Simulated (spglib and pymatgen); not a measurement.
## Er5BiPt2 in I4/mcm

Space group I4/mcm (No. 140); a = b = 7.709 Å, c = 13.610 Å, α = β = γ = 90.00°

```tsv
atom	site	symmetry	x	y	z
Er	4c	4/m..	0.0000	0.0000	0.0000
Er	16l	..m	0.3449	0.1551	0.1356
Bi	4a	422	0.0000	0.0000	0.2500
Pt	8h	m.2m	0.1399	0.3601	0.0000
```

Problem. Expand the sites to the full conventional cell.

Solution. 32 atoms, in fractional coordinates:

| atom | x | y | z |
|---|---|---|---|
| Er | 0.0000 | 0.0000 | 0.0000 |
| Er | 0.0000 | 0.0000 | 0.5000 |
| Er | 0.5000 | 0.5000 | 0.0000 |
| Er | 0.5000 | 0.5000 | 0.5000 |
| Er | 0.1551 | 0.3449 | 0.3644 |
| Er | 0.1551 | 0.3449 | 0.6356 |
| Er | 0.1551 | 0.6551 | 0.1356 |
| Er | 0.1551 | 0.6551 | 0.8644 |
| Er | 0.3449 | 0.1551 | 0.1356 |
| Er | 0.3449 | 0.1551 | 0.8644 |
| Er | 0.3449 | 0.8449 | 0.3644 |
| Er | 0.3449 | 0.8449 | 0.6356 |
| Er | 0.6551 | 0.1551 | 0.3644 |
| Er | 0.6551 | 0.1551 | 0.6356 |
| Er | 0.6551 | 0.8449 | 0.1356 |
| Er | 0.6551 | 0.8449 | 0.8644 |
| Er | 0.8449 | 0.3449 | 0.1356 |
| Er | 0.8449 | 0.3449 | 0.8644 |
| Er | 0.8449 | 0.6551 | 0.3644 |
| Er | 0.8449 | 0.6551 | 0.6356 |
| Bi | 0.0000 | 0.0000 | 0.2500 |
| Bi | 0.0000 | 0.0000 | 0.7500 |
| Bi | 0.5000 | 0.5000 | 0.2500 |
| Bi | 0.5000 | 0.5000 | 0.7500 |
| Pt | 0.1399 | 0.3601 | 0.0000 |
| Pt | 0.1399 | 0.6399 | 0.5000 |
| Pt | 0.3601 | 0.1399 | 0.5000 |
| Pt | 0.3601 | 0.8601 | 0.0000 |
| Pt | 0.6399 | 0.1399 | 0.0000 |
| Pt | 0.6399 | 0.8601 | 0.5000 |
| Pt | 0.8601 | 0.3601 | 0.5000 |
| Pt | 0.8601 | 0.6399 | 0.0000 |

Structure: Materials Project mp-31462, relaxed with DFT. Worked out with spglib and pymatgen to 0.01 Å.
